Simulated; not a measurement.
# Changed inputs in constrained RPA: K2VCl6 (started from the K2PtCl6 type) (Fm-3m)

Wanted: the sensitivity and cost of U and J for K2VCl6 (started from the K2PtCl6 type) (Fm-3m).

Program: an electronic-structure code. Level of theory: constrained RPA on LDA, plane waves, PAW. Results are calculated unless marked as measured.

The structure was built from a prototype and need not be the compound's stable phase.

## 1. Starting point

Symmetry: Fm-3m, No. 225, cubic system. Conventional cell: a = 9.306 Å, b = 9.306 Å, c = 9.306 Å, α = 90.00°, β = 90.00°, γ = 90.00°. K has 12 Cl at 3.29 Å nearest. Nearest to V lie 6 Cl at 2.27 Å. Nearest to Cl lie 1 V at 2.27 Å and 4 K at 3.29 Å. Farther neighbours and most contacts between anions are not listed.

The structure was relaxed with LDA. The structure type comes from a generator and need not be one that this composition takes. The structure was generated from a model, not taken from a measurement. The runs that relaxed it are not among those shown. The program's search for lower electronic states was switched off, so nothing shows that the state found is the lowest. The default PAW set here is soft_2. Its files were made with PBE.

## 2. Base: V t2g, bands v1 to c2, 2×2×2 mesh, medium accuracy

Constrained RPA screens the interaction with every transition except those inside the target bands, which a later many-body model would treat itself.

Contents of input.yaml:

```yaml
crystal:
  lattice:
    - [4.6528405, 0.0, 4.6528405]
    - [4.6528405, 4.6528405, 0.0]
    - [0.0, 4.6528405, 4.6528405]
  atoms:
    - { symbol: K, position: [0.25, 0.25, 0.25] }
    - { symbol: K, position: [0.75, 0.75, 0.75] }
    - { symbol: V, position: [0.0, 0.0, 0.0] }
    - { symbol: Cl, position: [0.2438982656, 0.2438982656, 0.7561017344] }
    - { symbol: Cl, position: [0.7561017344, 0.7561017344, 0.2438982656] }
    - { symbol: Cl, position: [0.2438982656, 0.7561017344, 0.2438982656] }
    - { symbol: Cl, position: [0.7561017344, 0.2438982656, 0.7561017344] }
    - { symbol: Cl, position: [0.7561017344, 0.2438982656, 0.2438982656] }
    - { symbol: Cl, position: [0.2438982656, 0.7561017344, 0.7561017344] }
kpoints:
  mp_grid: { grid: [4, 4, 4] }
hamiltonian:
  xc: lda
scf:
  occupations: { method: gaussian, width: 0.08 }
  n_extra_bands: 19
  max_iter: 150
  lower_state_search: "off"
output:
  crpa:
    kmesh: [2, 2, 2]
    target_bands: [v1, c2]
    projections: [{ species: V, l: d, shell: 3, orbitals: [dxz, dyz, dxy] }]
  local_orbitals:
    kmesh: [4, 4, 4]
    orbitals: [{ species: V, l: d, shell: 3, orbitals: [dxz, dyz, dxy] }]
    window: { bands: [v1, c2] }
    seedname: lo
```

On the command line:

```console
dft run input.yaml --threads 4 --pin off --max-ram 14745MiB --backend cpu --events-out ev --progress --plain --runs-dir out
```

Numbers of over 12 decimals in the logs are rounded to 6 here.

Output:

```text
scf.n_extra_bands = 19 over 37 filled bands (N_el = 73.0): the run solves 56 bands
Engine: dft, aarch64-unknown-linux-gnu
Pseudopotentials: kind: paw
Pseudopotential: K, paw, valence charge 9, recommended cutoff 420 eV (normal), K.paw
Pseudopotential: V, paw, valence charge 13, recommended cutoff 420 eV (normal), V.paw
Pseudopotential: Cl, paw, valence charge 7, recommended cutoff 420 eV (normal), Cl.paw
Functional definition: SPW92
  exchange = slater_x
  correlation = pw_c
Crystal: 9 atoms, lattice volume = 201.458 Å³
Basis set: ecut = 420 eV, 3839 PW (Γ)
Bands: 56, of which v1, the nominal top of the filled ones, is band 37 counted from 1 (36 counted from 0)
Symmetry: 48 space group operations
Space group: Fm-3m (ITA 225), of the structure as read, at distance tolerance 5.9e-5 Å
k-points: 8 of 64
Non-local potential: K, projectors of the file, l = 0: 3, l = 1: 2, l = 2: 2
Non-local potential: V, projectors of the file, l = 0: 3, l = 1: 2, l = 2: 3, l = 3: 1
Non-local potential: Cl, projectors of the file, l = 0: 2, l = 1: 2, l = 2: 2
PAW form: soft (Blöchl's): semilocal exchange-correlation on the pseudo side does not see the compensation charge
PAW frozen core: K, regenerated for the run's functional, and the local potential with it (the file was generated under x = pbe(κ = 0.804, μ = 0.219515), c = pbe(β = 0.066725))
PAW frozen core: V, regenerated for the run's functional, and the local potential with it (the file was generated under x = pbe(κ = 0.804, μ = 0.219515), c = pbe(β = 0.066725))
PAW frozen core: Cl, regenerated for the run's functional, and the local potential with it (the file was generated under x = pbe(κ = 0.804, μ = 0.219515), c = pbe(β = 0.066725))
PAW one-centre angular grid: K, 110 points (default); XC on 64 Gauss nodes
PAW one-centre angular grid: V, 590 points (default); XC on 64 Gauss nodes
PAW one-centre angular grid: Cl, 110 points (default); XC on 64 Gauss nodes
Initial density: superposition of atomic densities (neutral atoms: chi_scale 0, normalization atom), corrected by the library's trained network
Initial wavefunctions: pseudopotential atomic-orbital guess
Functional: x = slater, c = lda
SCF iter   1: F=—  HF=-12131.258709 eV  |F-HF|=—  |Δ(HF+E_count)|=         —  Δρ=8.18e-3  dr2=1.69e-1  ethr=1.77e-3  ⟨swp⟩=7.0  Hψ=2058  notcnv=0  defer=45
preconditioner: auto → LDOS  [metal: Δε(μ)=0.010 eV  Ē_g=13.332 eV  σ=0.080 eV  W_gap=0.07  n_scr=50 (ndim 8)  ℏωp=20.4 eV  f_vac=0.014  D(μ)=10.75/eV (n_scr^D=112)  β→1.0]
SCF iter   2: F=—  HF=-12131.228783 eV  |F-HF|=—  |Δ(HF+E_count)|=   2.99e-2  Δρ=3.72e-3  dr2=2.98e-2  ethr=2.32e-4  ⟨swp⟩=2.4  Hψ=732  notcnv=0  defer=83
[...]
SCF iter   6: F=—  HF=-12131.224150 eV  |F-HF|=—  |Δ(HF+E_count)|=   5.28e-6  Δρ=3.41e-5  dr2=6.19e-6  ethr=4.96e-8  ⟨swp⟩=2.1  Hψ=511  notcnv=0  defer=76
SCF iter   7: F=—  HF=-12131.224148 eV  |F-HF|=—  |Δ(HF+E_count)|=   2.01e-6  Δρ=1.13e-5  dr2=6.55e-7  ethr=8.48e-9  ⟨swp⟩=3.0  Hψ=705  notcnv=0  defer=76
SCF iter   8: F=-12131.224148 eV  HF=-12131.224148 eV  |F-HF|=3.11e-8  |Δ(HF+E_count)|=   2.35e-7  Δρ=3.44e-6  dr2=7.43e-8  ethr=1.37e-10  ⟨swp⟩=13.1  Hψ=1968  notcnv=0
SCF 1 converged in 8 iterations: F = -12131.224148 eV  dr2 = 7.43e-8
[...]
NSCF: frozen V_eff on 11 k-points
NSCF: frozen V_eff on 3 k-points
[...]
cRPA screening: q 1/8
cRPA screening: q 2/8
cRPA screening: q 6/8 (q-point 4)
SCF converged after 8 iterations
Free energy (F): -12131.224148 eV
Harris-Foulkes:  -12131.224148 eV  (|F-HF|=3.11e-8)
Internal energy: -12131.189280 eV  (E = F + TS)
E sigma→0 (E₀):  -12131.206714 eV
Entropy (-TS):   -0.034868 eV (-3.874 meV/atom)
Fermi energy:    5.161858 eV
--- Per-component energies (eV) ---
  E_band       = -558.309991
  E_kinetic    = 1811.722764
  E_local      = -4269.135186  (includes V_loc(G=0)·N_el)
  E_nonlocal   = 168.614324
  E_hartree    = 1598.246701
  E_xc         = -1031.965164
  E_vxc        = -1222.138086  (∫ρ·V_xc dr)
  E_paw        = -6295.371504  (= ΣΔE_a)
  E_vpaw       = -243.860806  (= ΣTr[D̂ρ^β])
  E_aug_tail   = 0.000826  (compensation charges beyond the density's cutoff)
  E_ewald      = -4115.306142
  E_core_change = 2.004100  (= ΣΔE_core)
  E_smearing   = -0.034868  (= −TS)
  E_closure    = 0.000000  (closes the sum)
  Σ components = -12131.224148   (vs F -12131.224148, Δ=0.00e0)
--- Band table (eV; the first three rows and the last of 8) ---
  k-point 0: bands = [... 33 lower, 3.7370, 3.7370, 3.7370, 5.0566, 5.0566, 5.0566, 7.8028, 7.8028, ... 15 higher]
  k-point 1: bands = [... 33 lower, 3.4446, 3.4446, 3.5654, 5.1546, 5.2085, 5.2085, 7.6237, 7.6237, ... 15 higher]
  k-point 2: bands = [... 33 lower, 3.2825, 3.3389, 3.3389, 5.2068, 5.3136, 5.3136, 7.4828, 7.4828, ... 15 higher]
  k-point 7: bands = [... 33 lower, 2.8669, 3.2437, 3.2437, 5.3268, 5.3268, 5.5792, 7.0674, 7.5633, ... 15 higher]
--- cRPA (band scheme, projected local orbitals): target bands 37..39 (1-based), 3 Wannier function(s), 2×2×2 mesh, 78 bands' worth read of 83 solved, ecut_chi 136.0 eV, v(q+G=0) probe_charge, pair densities all_electron ---
  bands read: the sum over 78 bands ends inside a degenerate multiplet in 4 slots, whose members it reads at an even weight; the widest, k=1: bands 78 to 79 (counted from 1) at 1/2 each
  χ-basis size per q: N_G = 718..740
  window electrons = 1.0000, filled by tetrahedron_uncorrected; constrained ε̄⁻¹(q = 0, 0) head = 0.193743; min gauge Gram eig = 0.7432
  Kanamori averages over each shell's own Wannier functions (sites counted from 0, functions from 1):
    Site 2, 3D, 3 of 5 d orbitals (Wannier functions 1, 2, 3; wannier90's mr 2, 3, 5):
      screened: U = 3.3357 eV, U' = 2.5300 eV, J = 0.3724 eV
      screened, to within: U = 8.8e-3 eV, U' = 8.8e-3 eV, J = 7.6e-4 eV
      bare: V = 15.1885 eV, V' = 14.0891 eV, J = 0.5174 eV
  Hermiticity witness max|P − P†| over intra, direct and exchange elements: 7.11e-15 eV (screened), 6.92e-27 eV (bare)
  Reality witness max|Im| over intra, direct and exchange elements: 1.08e-17 eV (screened), 4.68e-17 eV (bare)
```

Run time: 19 s. Hardware: 4 threads of Arm Neoverse V1, shared host; peak memory 0.9 GiB.

Numbers from this step:

* U: 3.336 eV
* U prime (inter-orbital): 2.530 eV
* J: 0.3724 eV
* bare V: 15.19 eV
* bare J: 0.5174 eV
* stated bound on U: 0.008747 eV
* U over bare V: 0.2196
* electrons in the window: 1.000
* head of the constrained inverse dielectric matrix: 0.1937
* least eigenvalue of the projection's overlap: 0.7432
* target functions: 3
* bands in the sums: 78
* r.m.s. miss of the model bands: 0.002199 eV
* width of the target bands: 0.5651 eV
* weight of the projected orbitals in the window: 0.7780

On the V t2g shell, screening brings the on-site interaction from 15.2 eV down to U = 3.34 eV.

## 3. Changed: 4×4×4 mesh

Edit input.yaml of step 2 so:

```diff
@@ -26,9 +26,4 @@
   crpa:
-    kmesh: [2, 2, 2]
+    kmesh: [4, 4, 4]
     target_bands: [v1, c2]
     projections: [{ species: V, l: d, shell: 3, orbitals: [dxz, dyz, dxy] }]
-  local_orbitals:
-    kmesh: [4, 4, 4]
-    orbitals: [{ species: V, l: d, shell: 3, orbitals: [dxz, dyz, dxy] }]
-    window: { bands: [v1, c2] }
-    seedname: lo
```

Output:

```text
[...]
Crystal: 9 atoms, lattice volume = 201.458 Å³
Basis set: ecut = 420 eV, 3839 PW (Γ)
Bands: 56, of which v1, the nominal top of the filled ones, is band 37 counted from 1 (36 counted from 0)
Symmetry: 48 space group operations
[...]
k-points: 8 of 64
[...]
SCF iter   1: F=—  HF=-12131.258709 eV  |F-HF|=—  |Δ(HF+E_count)|=         —  Δρ=8.18e-3  dr2=1.69e-1  ethr=1.77e-3  ⟨swp⟩=7.0  Hψ=2058  notcnv=0  defer=45
[...]
SCF iter   8: F=-12131.224148 eV  HF=-12131.224148 eV  |F-HF|=3.11e-8  |Δ(HF+E_count)|=   2.35e-7  Δρ=3.44e-6  dr2=7.43e-8  ethr=1.37e-10  ⟨swp⟩=13.1  Hψ=1968  notcnv=0
SCF 1 converged in 8 iterations: F = -12131.224148 eV  dr2 = 7.43e-8
[...]
NSCF: frozen V_eff on 8 k-points
[...]
cRPA screening: q 1/64
cRPA screening: q 2/64
cRPA screening: q 10/64 (q-point 3)
cRPA screening: q 14/64 (q-point 6)
cRPA screening: q 20/64 (q-point 7)
cRPA screening: q 44/64 (q-point 8)
cRPA screening: q 56/64 (q-point 11)
cRPA screening: q 59/64 (q-point 28)
SCF converged after 8 iterations
Free energy (F): -12131.224148 eV
[...]
Internal energy: -12131.189280 eV  (E = F + TS)
E sigma→0 (E₀):  -12131.206714 eV
Entropy (-TS):   -0.034868 eV (-3.874 meV/atom)
Fermi energy:    5.161858 eV
[...]
--- Band table (eV; the first three rows and the last of 8) ---
  k-point 0: bands = [... 33 lower, 3.7370, 3.7370, 3.7370, 5.0566, 5.0566, 5.0566, 7.8028, 7.8028, ... 15 higher]
  k-point 1: bands = [... 33 lower, 3.4446, 3.4446, 3.5654, 5.1546, 5.2085, 5.2085, 7.6237, 7.6237, ... 15 higher]
  k-point 2: bands = [... 33 lower, 3.2825, 3.3389, 3.3389, 5.2068, 5.3136, 5.3136, 7.4828, 7.4828, ... 15 higher]
  k-point 7: bands = [... 33 lower, 2.8669, 3.2437, 3.2437, 5.3268, 5.3268, 5.5792, 7.0674, 7.5633, ... 15 higher]
[...]
χ-basis size per q: N_G = 716..740
[...]
Site 2, 3D, 3 of 5 d orbitals (Wannier functions 1, 2, 3; wannier90's mr 2, 3, 5):
      screened: U = 3.2110 eV, U' = 2.4298 eV, J = 0.3607 eV
      screened, to within: U = 9.0e-3 eV, U' = 9.0e-3 eV, J = 7.3e-4 eV
      bare: V = 14.8795 eV, V' = 13.7981 eV, J = 0.5072 eV
[...]
```

Wall time 3.1 min (4 threads); peak memory 1.2 GiB; 12 min of CPU time.

This step gave:

```yaml
u: 3.211 eV
u_prime_inter_orbital: 2.430 eV
j: 0.3607 eV
bare_v: 14.88 eV
bare_j: 0.5072 eV
stated_bound_on_u: 0.008981 eV
u_over_bare_v: 0.2158
electrons_in_the_window: 1.000
head_of_the_constrained_inverse_dielectric_matrix: 0.2445
least_eigenvalue_of_the_projection_s_overlap: 0.7432
target_functions: 3
bands_in_the_sums: 78
width_of_the_target_bands: 0.5651 eV
weight_of_the_projected_orbitals_in_the_window: 0.7780
```

On the V t2g shell, screening brings the on-site interaction from 14.9 eV down to U = 3.21 eV.

## 4. Changed: smooth pair densities

Edit input.yaml of step 3 so:

```diff
@@ -26,4 +26,5 @@
   crpa:
-    kmesh: [4, 4, 4]
+    kmesh: [2, 2, 2]
     target_bands: [v1, c2]
     projections: [{ species: V, l: d, shell: 3, orbitals: [dxz, dyz, dxy] }]
+    pair_densities: pseudo
```

Output:

```text
[...]
Crystal: 9 atoms, lattice volume = 201.458 Å³
Basis set: ecut = 420 eV, 3839 PW (Γ)
Bands: 56, of which v1, the nominal top of the filled ones, is band 37 counted from 1 (36 counted from 0)
Symmetry: 48 space group operations
[...]
k-points: 8 of 64
[...]
χ-basis size per q: N_G = 718..740
[...]
Site 2, 3D, 3 of 5 d orbitals (Wannier functions 1, 2, 3; wannier90's mr 2, 3, 5):
      screened: U = 3.3540 eV, U' = 2.5238 eV, J = 0.3835 eV
      screened, to within: U = 1.3e-2 eV, U' = 1.3e-2 eV, J = 6.2e-4 eV
      screened, sum over states alone: U = 3.6089 eV, U' = 2.6081 eV, J = 0.4628 eV
      bare: V = 15.1885 eV, V' = 14.0891 eV, J = 0.5174 eV
[...]
[key lines of the parts left out:]
SCF converged after 8 iterations
Free energy (F): -12131.224148 eV
Fermi energy:    5.161858 eV
```

It took 14 s on 4 threads; peak memory 0.78 GiB.

Numbers from this step:

```
U                                                 : 3.354 eV
U prime (inter-orbital)                           : 2.524 eV
J                                                 : 0.3835 eV
bare V                                            : 15.19 eV
bare J                                            : 0.5174 eV
stated bound on U                                 : 0.01278 eV
U over bare V                                     : 0.2208
electrons in the window                           : 1.000
head of the constrained inverse dielectric matrix : 0.1938
least eigenvalue of the projection's overlap      : 0.7432
target functions                                  : 3
bands in the sums                                 : 78
width of the target bands                         : 0.5651 eV
weight of the projected orbitals in the window    : 0.7780
```

On the V t2g shell, screening brings the on-site interaction from 15.2 eV down to U = 3.35 eV.

## 5. Changed: accuracy high

Edit input.yaml of step 4 so:

```diff
@@ -29,2 +29,2 @@
     projections: [{ species: V, l: d, shell: 3, orbitals: [dxz, dyz, dxy] }]
-    pair_densities: pseudo
+    accuracy: high
```

Output:

```text
[...]
Crystal: 9 atoms, lattice volume = 201.458 Å³
Basis set: ecut = 420 eV, 3839 PW (Γ)
Bands: 56, of which v1, the nominal top of the filled ones, is band 37 counted from 1 (36 counted from 0)
Symmetry: 48 space group operations
[...]
k-points: 8 of 64
[...]
k-point 7: bands = [... 33 lower, 2.8669, 3.2437, 3.2437, 5.3268, 5.3268, 5.5792, 7.0674, 7.5633, ... 15 higher]
[...]
χ-basis size per q: N_G = 718..740
[...]
Site 2, 3D, 3 of 5 d orbitals (Wannier functions 1, 2, 3; wannier90's mr 2, 3, 5):
      screened: U = 3.3373 eV, U' = 2.5313 eV, J = 0.3726 eV
      screened, to within: U = 4.1e-4 eV, U' = 4.1e-4 eV, J = 4.7e-5 eV
      bare: V = 15.1885 eV, V' = 14.0891 eV, J = 0.5174 eV
[...]
[key lines of the parts left out:]
SCF converged after 8 iterations
Free energy (F): -12131.224148 eV
Fermi energy:    5.161858 eV
```

Elapsed: 28 s, on 4 threads; peak memory 0.97 GiB.

This step gave:

* U: 3.337 eV
* U prime (inter-orbital): 2.531 eV
* J: 0.3726 eV
* bare V: 15.19 eV
* bare J: 0.5174 eV
* stated bound on U: 4.05e-4 eV
* U over bare V: 0.2197
* electrons in the window: 1.000
* head of the constrained inverse dielectric matrix: 0.1938
* least eigenvalue of the projection's overlap: 0.7432
* target functions: 3
* bands in the sums: 78
* width of the target bands: 0.5651 eV
* weight of the projected orbitals in the window: 0.7780

On the V t2g shell, screening brings the on-site interaction from 15.2 eV down to U = 3.34 eV.

## 6. Changed: orbitals of another atom

Edit input.yaml of step 5 so:

```diff
@@ -28,3 +28,2 @@
     target_bands: [v1, c2]
-    projections: [{ species: V, l: d, shell: 3, orbitals: [dxz, dyz, dxy] }]
-    accuracy: high
+    projections: [{ species: Cl, l: p }]
```

Output:

```text
Error: invalid value for `output.crpa.projections`: 18 orbital(s) selected but the target window spans 3 band(s); name one orbital per band of it
```

Elapsed: 0.1 s, on 4 threads; peak memory 0.092 GiB.

The run ended with an error.

The program's message: “Error: invalid value for `output.crpa.projections`: 18 orbital(s) selected but the target window spans 3 band(s); name one orbital per band of it”

The fault put into this input: trial orbitals that do not match the target bands.

[end of part 1 of 2]

[Paths, hosts, dates, memory and timing lines, banners, echoed tables and standing remarks are left out of the program output.]

[Logs are printed without paths, hosts, clocks, repeated set-up lines and the standing remarks that a program may print on its own settings, such as how far it seeks lower states.]

[Runs of the session that timed out or met a known fault of the program may be left out.]

[Hosts, paths, dates, database ids (printed as entryN), source tags and the programs' standing remarks are cut or masked in the printed files.]
